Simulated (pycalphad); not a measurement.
Phase fractions of Mg-4.543Al-6.375Cu (wt.%)

CALPHAD calculation (pycalphad, COST 507 light-alloy database (1999)), 1 atm. The data set is of 1999 and partly superseded. Amounts are mole fractions of atoms. Diffusion is slow at the low end, where real alloys seldom reach equilibrium.

| T (°C) | liquid | hcp | LAVES_C15 | LAVES_C36 | QPHASE |
|---|---|---|---|---|---|
| 617 | 1.000 | - | - | - | - |
| 577 | 0.515 | 0.485 | - | - | - |
| 537 | 0.303 | 0.697 | - | - | - |
| 497 | - | 0.931 | 0.069 | - | - |
| 457 | - | 0.930 | 0.064 | 0.006 | - |
| 417 | - | 0.922 | - | 0.078 | - |
| 377 | - | 0.921 | - | 0.079 | - |
| 337 | - | 0.919 | - | 0.081 | - |
| 297 | - | 0.917 | - | 0.083 | - |
| 257 | - | 0.912 | - | 0.077 | 0.011 |
| 217 | - | 0.905 | - | 0.065 | 0.031 |
| 177 | - | 0.900 | - | 0.056 | 0.044 |
| 137 | - | 0.897 | - | 0.051 | 0.052 |
| 97 | - | 0.895 | - | 0.048 | 0.057 |

Database names, with the compositions (at.%) that they take in these runs: LAVES_C15: Cu 36 Mg 33 Al 29; LAVES_C36: Al 34-36 Mg 33 Cu 30-33; QPHASE: Al 44 Mg 38 Cu 19.
